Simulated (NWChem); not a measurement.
A series in which one site is exchanged, each optimised at PBE0/def2-SVP with NWChem, gas phase unless a solvent is named. All stand in one matching conformer (torsions within 35°), which need not be the lowest. Some are not confirmed as minima by frequencies. def2 effective core potentials on In; no spin-orbit coupling.

A: [CH]([In]([CH3])[Cl])=C (C$_{3}$H$_{6}$ClIn; site = In)
B: C=CB(C)Cl (C3H6BCl; site = B)
C: C=[CH][Al]([CH3])[Cl] (C3H6AlCl; site = Al)
D: C=[CH][Ga]([CH3])[Cl] (C$_{3}$H$_{6}$ClGa; site = Ga)

### Question
Rank them by static polarisability, CAM-B3LYP/def2-SVPD (bohr³), lowest first.

### Answer
B (66.4), C (75.8), D (79.0), A (88.6)
